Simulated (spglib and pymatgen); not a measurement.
MgTi4FeO10: a form to analyse

Space group Amm2 (No. 38); a = 10.194 Å, b = 3.757 Å, c = 9.878 Å, α = 90.00°, β = 90.00°, γ = 90.00°

```csv
atom,site,symmetry,x,y,z
Mg,2b,mm2,0.5000,0.5000,0.4461
Ti,4c,.m.,0.3190,0.0000,0.6186
Ti,4c,.m.,0.1846,0.0000,0.8837
Fe,2a,mm2,0.0000,0.0000,0.5571
O,2a,mm2,0.0000,0.0000,0.9554
O,2b,mm2,0.5000,0.5000,0.0347
O,4c,.m.,0.1398,0.0000,0.7048
O,4c,.m.,0.3641,0.0000,0.7963
O,4c,.m.,0.1922,0.0000,0.4363
O,4c,.m.,0.3134,0.0000,0.0640
```

**Question.** With the formal charges Mg +2, Ti +4, Fe +2, O -2, give the electrostatic site potentials and the Ewald energy per formula unit.

**Answer.** Ewald energy -652.82 eV per MgTi4FeO10 (-62987 kJ/mol). Potentials: Mg (2b) -26.09 V, Ti (4c at 0.319, 0.000, 0.619) -43.07 V, Ti (4c at 0.185, 0.000, 0.884) -43.08 V, Fe (2a) -24.94 V, O (2a) 24.99 V, O (2b) 24.71 V, O (4c at 0.140, 0.000, 0.705) 25.08 V, O (4c at 0.364, 0.000, 0.796) 24.85 V, O (4c at 0.192, 0.000, 0.436) 26.91 V, O (4c at 0.313, 0.000, 0.064) 26.90 V (zero of potential: the cell average). This is the point-charge term alone, without repulsion, polarisation or covalency.

The structure is the DFT-relaxed one (GGA, GGA+U or r2SCAN) of Materials Project entry mp-1221997. Analysis: spglib and pymatgen, 0.01 Å.
